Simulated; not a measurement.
**Vibrations of species on Al(111)**

Aim: bond lengths and vibrational modes of species bound on Al(111).

Program: an electronic-structure code. Level of theory: DFT PBE, scalar-relativistic, plane waves, PAW; PAW set soft_1. Results are calculated unless marked as measured.

Report form: the programs' logs are mostly left out.

### 1. The bulk crystal behind the slab

Symmetry: Fm-3m, No. 225, cubic system. Conventional cell: a = 4.040 Å, b = 4.040 Å, c = 4.040 Å, α = 90.00°, β = 90.00°, γ = 90.00°. Nearest to Al lie 12 Al at 2.86 Å.

### 2. Relaxation of the host

The host crystal is relaxed at the same level, and its volume sets the scale of the cells that follow.

Input file input.yaml:

```yaml
crystal:
  lattice:
    - [0.0, 2.02, 2.02]
    - [2.02, 0.0, 2.02]
    - [2.02, 2.02, 0.0]
  atoms:
    - { symbol: Al, position: [0.0, 0.0, 0.0] }
kpoints:
  mp_grid: { grid: [22, 22, 22] }
hamiltonian:
  xc: pbe
  pseudopotentials: { kind: paw, paw: { folder: soft_1 } }
scf:
  occupations: { method: methfessel_paxton, width: 0.15 }
output:
  forces: true
  stress: true
  eigenvalues: true
relax:
  adjacent_minimum: "off"
  f_tol: 0.002
  max_steps: 60
  cell: { stress_tol: 0.02 }
```

Run with:

```bash
> dft run input.yaml --threads 8 --pin off --max-ram 20480MiB --backend cpu --events-out ev --progress --plain --runs-dir out
```

Run time: 2 s. Hardware: 8 threads of Arm Neoverse N1, shared host; peak memory 0.31 GiB.

Little changed from the start: no atom moved by 0.005 Å and no cell edge by 0.1 %.

This step gave:

```
pressure          : -0.005259 GPa
volume per atom   : 16.50 Å³
gap on the k-mesh : 0 eV
```

The forces vanish by symmetry.

### 3. Letting the atoms settle: N at the fcc hollow site, 1 monolayer

The slab carries N at the fcc hollow site, 1 monolayer. Its plane takes the lattice constant of the bulk relaxed at this level. The lowest layers are held, and the other atoms relax. The program lengthens the typed cell of 23.3 Å along the normal to 40.5 Å, as its cut-off of the electrostatics needs, and moves no atom.

System of this step: N at the fcc hollow site, 1 monolayer on Al(111). The cell holds 5 atoms: 4 Al and 1 N. Cell: a = 2.857 Å, b = 2.857 Å, c = 40.488 Å, α = 90.0°, β = 90.0°, γ = 60.0°. It derives from Al. Vacuum lies along c.

Input file input.yaml:

```yaml
crystal:
  lattice:
    - [2.8573139551, 0.0, 0.0]
    - [1.4286619786, 2.4745030397, 0.0]
    - [0.0, 0.0, 23.3473949766]
  atoms:
    - { symbol: Al, position: [0.0, 0.0, 0.321303] }
    - { symbol: Al, position: [0.333333, 0.333333, 0.421228] }
    - { symbol: Al, position: [0.666667, 0.666667, 0.521153] }
    - { symbol: Al, position: [0.0, 0.0, 0.621078] }
    - { symbol: "N", position: [0.333333, 0.333333, 0.678697] }
  periodic: [true, true, false]
kpoints:
  mp_grid: { grid: [12, 12, 1] }
hamiltonian:
  xc: pbe
  pseudopotentials: { kind: paw, paw: { folder: soft_1 } }
scf:
  occupations: { method: methfessel_paxton, width: 0.15 }
output:
  forces: true
  eigenvalues: true
relax:
  adjacent_minimum: "off"
  f_tol: 0.003
  max_steps: 120
  constraints: [{ sites: [0, 1] }]
```

Elapsed: 29 s, on 8 threads; peak memory 0.67 GiB.

This run has no spin polarisation although its electron count is odd.

Relaxation path:

| step | energy less that of the first step (eV) | largest force component (eV/Å) |
| --- | --- | --- |
| 1 | 0.0000 | 3.9418 |
| 2 | -0.8810 | 3.6617 |
| 3 | -2.0494 | 2.1612 |
| 4 | -2.4846 | 0.3821 |
| 5 | -2.4979 | 0.1960 |
| 6 | -2.5091 | 0.0664 |
| 7 | -2.5106 | 0.0244 |
| 8 | -2.5108 | 0.0011 |
| 9 | -2.5108 | 0.0011 |
| 10 | -2.5108 | 0.0005 |

Forces are held to the 6 operations that the run works with; a distortion that breaks them can't arise in this run.

The atoms that moved most (Å):

| atom | dx | dy | dz | length |
| --- | --- | --- | --- | --- |
| Al4 | 0.000 | 0.000 | 0.673 | 0.673 |
| N5 | 0.000 | 0.000 | -0.409 | 0.409 |
| Al3 | 0.000 | 0.000 | -0.014 | 0.014 |

The relaxed structure:

```xyz
5
Lattice="2.8573 0.0000 0.0000 1.4287 2.4745 0.0000 0.0000 0.0000 40.4884" Properties=species:S:1:pos:R:3
Al    0.0000    0.0000    7.5016
Al    1.4287    0.8248    9.8346
Al    2.8573    1.6497   12.1538
Al    0.0000    0.0000   15.1737
N     1.4287    0.8248   15.4372
```

The largest force component left on a free atom is 0.51 meV/Å.

### 4. Force constants among chosen sites: N at the fcc hollow site, 1 monolayer

Only 2 sites are displaced (1 Al and 1 N), with their periodic images, and all others stay at rest. This gives the modes that are localised on these sites for less work than the whole matrix.

input.yaml, the sections that differ from step 3:

```yaml
crystal:
  lattice:
    - [2.8573119736, -2.8874e-06, 0.0]
    - [1.4286584873, 2.474503312, 0.0]
    - [0.0, 0.0, 40.4884377605]
  atoms:
    - { symbol: Al, position: [0.0, 0.0, 0.1852772906] }
    - { symbol: Al, position: [0.3333333333, 0.3333333333, 0.2428983936] }
    - { symbol: Al, position: [0.6666666667, 0.6666666667, 0.3001792363] }
    - { symbol: Al, position: [0.0, 0.0, 0.374767467] }
    - { symbol: "N", position: [0.3333333333, 0.3333333333, 0.3812735211] }
  periodic: [true, true, false]
output:
  eigenvalues: true
phonons:
  method: fd
  supercell: [1, 1, 1]
  displaced_sites: [3, 4]
  rigid_motions: translations
# kpoints, hamiltonian, scf: as in step 3
# relax: removed
```

Run time: 19 s. Hardware: 8 threads; peak memory 0.68 GiB; 2.3 min of CPU time.

The other atoms of the cell are at rest; shares are of the kinetic energy, a minus sign marks an imaginary mode, and where like sites share a mode the one named is one choice of several. Modes of the displaced sites:

| mode | frequency (cm⁻¹) | share of Al (%) | share of N (%) | site with the largest share | its share (%) |
| --- | --- | --- | --- | --- | --- |
| 1 | 15.5 | 66 | 34 | Al4 | 66 |
| 2 | 15.5 | 66 | 34 | Al4 | 66 |
| 3 | 47.5 | 76 | 24 | Al4 | 76 |
| 4 | 281.1 | 24 | 76 | N5 | 76 |
| 5 | 1172.3 | 34 | 66 | N5 | 66 |
| 6 | 1172.3 | 34 | 66 | N5 | 66 |

The same force constants with another mass on the added atoms, against the natural mean mass; listed are the real modes with at least half of their motion on these atoms, followed through small steps of mass, less those that pass through avoided crossings, where the squared overlap of new and old mass-weighted patterns is under 0.8. Modes after a change of mass:

| substitution | mode | frequency (cm⁻¹) | after (cm⁻¹) | ratio |
| --- | --- | --- | --- | --- |
| 15N | 4 | 281.1 | 274.0 | 1.026 |
| 15N | 5 | 1172.3 | 1146.5 | 1.022 |
| 15N | 6 | 1172.3 | 1146.5 | 1.022 |

The highest mode of the block lies at 1172.3 cm⁻¹; the acoustic sum rule moved it by 0.0 cm⁻¹.

### 5. Letting the atoms settle: N at the fcc hollow site, 0.5 monolayer

The slab carries N at the fcc hollow site, 0.5 monolayer. Its plane takes the lattice constant of the bulk relaxed at this level. The lowest layers are held, and the other atoms relax. The program lengthens the typed cell of 23.3 Å along the normal to 40.5 Å, as its cut-off of the electrostatics needs, and moves no atom.

System of this step: N at the fcc hollow site, 0.5 monolayer on Al(111). The cell holds 9 atoms: 8 Al and 1 N. Its edges and angles: a = 5.715 Å, b = 2.857 Å, c = 40.488 Å, α = 90.0°, β = 90.0°, γ = 60.0°. It derives from Al. Vacuum lies along c.

Input file input.yaml:

```yaml
crystal:
  lattice:
    - [5.7146279101, 0.0, 0.0]
    - [1.4286619786, 2.4745030397, 0.0]
    - [0.0, 0.0, 23.3473949766]
  atoms:
    - { symbol: Al, position: [0.0, 0.0, 0.321303] }
    - { symbol: Al, position: [0.5, 0.0, 0.321303] }
    - { symbol: Al, position: [0.166667, 0.333333, 0.421228] }
    - { symbol: Al, position: [0.666667, 0.333333, 0.421228] }
    - { symbol: Al, position: [0.833333, 0.666667, 0.521153] }
    - { symbol: Al, position: [0.333333, 0.666667, 0.521153] }
    - { symbol: Al, position: [0.0, 0.0, 0.621078] }
    - { symbol: Al, position: [0.5, 0.0, 0.621078] }
    - { symbol: "N", position: [0.166667, 0.333333, 0.678697] }
  periodic: [true, true, false]
kpoints:
  mp_grid: { grid: [6, 12, 1] }
hamiltonian:
  xc: pbe
  pseudopotentials: { kind: paw, paw: { folder: soft_1 } }
scf:
  occupations: { method: methfessel_paxton, width: 0.15 }
output:
  forces: true
  eigenvalues: true
relax:
  adjacent_minimum: "off"
  f_tol: 0.003
  max_steps: 120
  constraints: [{ sites: [0, 1, 2, 3] }]
```

Run time: 92 s. Hardware: 8 threads; peak memory 1.3 GiB; 12 min of CPU time.

Relaxation path:

| step | energy less that of the first step (eV) | largest force component (eV/Å) |
| --- | --- | --- |
| 1 | 0.0000 | 4.2692 |
| 2 | -0.9554 | 3.6134 |
| 3 | -1.7671 | 0.8366 |
| 4 | -1.9356 | 0.4587 |
| 5 | -1.9595 | 0.2234 |
| 6 | -1.9750 | 0.0514 |
| 7 | -1.9751 | 0.0513 |
| 8 | -1.9759 | 0.0043 |
| 9 | -1.9759 | 0.0016 |

Forces are held to the 2 operations that the run works with; a distortion that breaks them can't arise in this run.

The atoms that moved most (Å):

| atom | dx | dy | dz | length |
| --- | --- | --- | --- | --- |
| N9 | 0.045 | -0.026 | -0.560 | 0.562 |
| Al7 | -0.115 | 0.066 | 0.413 | 0.434 |
| Al6 | 0.007 | -0.004 | -0.071 | 0.071 |
| Al5 | 0.031 | -0.018 | -0.006 | 0.036 |
| Al8 | 0.022 | -0.012 | 0.005 | 0.025 |

Final coordinates:

```cif
data_structure
_symmetry_space_group_name_H-M 'P 1'
_symmetry_Int_Tables_number 1
_cell_length_a 5.7146
_cell_length_b 2.8573
_cell_length_c 40.4884
_cell_angle_alpha 90.000
_cell_angle_beta 90.000
_cell_angle_gamma 60.000
_cell_volume 572.54
loop_
_atom_site_label
_atom_site_type_symbol
_atom_site_fract_x
_atom_site_fract_y
_atom_site_fract_z
_atom_site_occupancy
Al1 Al 0.00000 0.00000 0.18528 1
Al2 Al 0.50000 0.00000 0.18528 1
Al3 Al 0.16667 0.33333 0.24290 1
Al4 Al 0.66667 0.33333 0.24290 1
Al5 Al 0.84049 0.65951 0.30036 1
Al6 Al 0.33496 0.66504 0.29877 1
Al7 Al 0.97322 0.02678 0.36834 1
Al8 Al 0.50505 0.99495 0.35826 1
N9 N 0.17712 0.32288 0.37753 1
```

The largest force component left on a free atom is 1.6 meV/Å.

### 6. Force constants among chosen sites: N at the fcc hollow site, 0.5 monolayer

Only 3 sites are displaced (2 Al and 1 N), with their periodic images, and all others stay at rest. This gives the modes that are localised on these sites for less work than the whole matrix.

Input file input.yaml:

```yaml
crystal:
  lattice:
    - [5.7146224374, -3.1597e-06, 0.0]
    - [1.4286592423, 2.4745046195, 0.0]
    - [0.0, 0.0, 40.4884377605]
  atoms:
    - { symbol: Al, position: [0.0, 0.0, 0.1852772906] }
    - { symbol: Al, position: [0.5, 0.0, 0.1852772906] }
    - { symbol: Al, position: [0.166667, 0.333333, 0.2428983936] }
    - { symbol: Al, position: [0.666667, 0.333333, 0.2428983936] }
    - { symbol: Al, position: [0.8404889596, 0.6595110404, 0.3003634544] }
    - { symbol: Al, position: [0.3349552308, 0.6650447692, 0.2987697254] }
    - { symbol: Al, position: [-0.0267808401, 0.0267808401, 0.3683352475] }
    - { symbol: Al, position: [0.5050472211, -0.0050472211, 0.358260772] }
    - { symbol: "N", position: [0.1771184999, 0.3228815001, 0.3775341384] }
  periodic: [true, true, false]
kpoints:
  mp_grid: { grid: [6, 12, 1] }
hamiltonian:
  xc: pbe
  pseudopotentials: { kind: paw, paw: { folder: soft_1 } }
scf:
  occupations: { method: methfessel_paxton, width: 0.15 }
output:
  eigenvalues: true
phonons:
  method: fd
  supercell: [1, 1, 1]
  displaced_sites: [6, 7, 8]
  rigid_motions: translations
```

The job ended after 1.9 min (8 threads; peak memory 1.4 GiB).

The other atoms of the cell are at rest; shares are of the kinetic energy, a minus sign marks an imaginary mode, and where like sites share a mode the one named is one choice of several. Modes of the displaced sites:

| mode | frequency (cm⁻¹) | share of Al (%) | share of N (%) | site with the largest share | its share (%) |
| --- | --- | --- | --- | --- | --- |
| 1 | 49.4 | 81 | 19 | Al7 | 41 |
| 2 | 51.5 | 77 | 23 | Al7 | 45 |
| 3 | 98.0 | 87 | 13 | Al7 | 85 |
| 4 | 133.9 | 88 | 12 | Al8 | 68 |
| 5 | 163.4 | 92 | 8 | Al8 | 87 |
| 6 | 253.2 | 46 | 54 | N9 | 54 |
| 7 | 587.6 | 71 | 29 | Al7 | 42 |
| 8 | 801.9 | 24 | 76 | N9 | 76 |
| 9 | 818.8 | 35 | 65 | N9 | 65 |

The same force constants with another mass on the added atoms, against the natural mean mass; listed are the real modes with at least half of their motion on these atoms, followed through small steps of mass, less those that pass through avoided crossings, where the squared overlap of new and old mass-weighted patterns is under 0.8. Modes after a change of mass:

| substitution | mode | frequency (cm⁻¹) | after (cm⁻¹) | ratio |
| --- | --- | --- | --- | --- |
| 15N | 6 | 253.2 | 248.5 | 1.019 |
| 15N | 8 | 801.9 | 781.4 | 1.026 |
| 15N | 9 | 818.8 | 801.0 | 1.022 |

The highest mode of the block lies at 818.8 cm⁻¹; the acoustic sum rule moved it by 0.0 cm⁻¹.

### 7. Letting the atoms settle: N at the fcc hollow site, 0.25 monolayer

The slab carries N at the fcc hollow site, 0.25 monolayer. Its plane takes the lattice constant of the bulk relaxed at this level. The lowest layers are held, and the other atoms relax. The program lengthens the typed cell of 23.3 Å along the normal to 40.5 Å, as its cut-off of the electrostatics needs, and moves no atom.

System of this step: N at the fcc hollow site, 0.25 monolayer on Al(111). The cell holds 17 atoms: 16 Al and 1 N. Cell: a = 5.715 Å, b = 5.715 Å, c = 40.488 Å, α = 90.0°, β = 90.0°, γ = 60.0°. It derives from Al. Vacuum lies along c.

Input file input.yaml:

```yaml
crystal:
  lattice:
    - [5.7146279101, 0.0, 0.0]
    - [2.8573139551, 4.9490160815, 0.0]
    - [0.0, 0.0, 23.3473949766]
  atoms:
    - { symbol: Al, position: [0.0, 0.0, 0.321303] }
    - { symbol: Al, position: [0.5, 0.0, 0.321303] }
    - { symbol: Al, position: [0.0, 0.5, 0.321303] }
    - { symbol: Al, position: [0.5, 0.5, 0.321303] }
    - { symbol: Al, position: [0.166667, 0.166667, 0.421228] }
    - { symbol: Al, position: [0.666667, 0.166667, 0.421228] }
    - { symbol: Al, position: [0.166667, 0.666667, 0.421228] }
    - { symbol: Al, position: [0.666667, 0.666667, 0.421228] }
    - { symbol: Al, position: [0.833333, 0.333333, 0.521153] }
    - { symbol: Al, position: [0.333333, 0.333333, 0.521153] }
    - { symbol: Al, position: [0.833333, 0.833333, 0.521153] }
    - { symbol: Al, position: [0.333333, 0.833333, 0.521153] }
    - { symbol: Al, position: [0.0, 0.0, 0.621078] }
    - { symbol: Al, position: [0.5, 0.0, 0.621078] }
    - { symbol: Al, position: [0.0, 0.5, 0.621078] }
    - { symbol: Al, position: [0.5, 0.5, 0.621078] }
    - { symbol: "N", position: [0.166667, 0.166667, 0.678697] }
  periodic: [true, true, false]
kpoints:
  mp_grid: { grid: [6, 6, 1] }
hamiltonian:
  xc: pbe
  pseudopotentials: { kind: paw, paw: { folder: soft_1 } }
scf:
  occupations: { method: methfessel_paxton, width: 0.15 }
output:
  forces: true
  eigenvalues: true
relax:
  adjacent_minimum: "off"
  f_tol: 0.003
  max_steps: 120
  constraints: [{ sites: [0, 1, 2, 3, 4, 5, 6, 7] }]
```

Wall time 72 s (8 threads); peak memory 1.9 GiB.

(Continued in part 2 of 2.)

[Logs are printed without paths, hosts, clocks, repeated set-up lines and the standing remarks that a program may print on its own settings, such as how far it seeks lower states.]

[Hosts, paths, dates, database ids (printed as entryN), source tags and the programs' standing remarks are cut or masked in the printed files.]
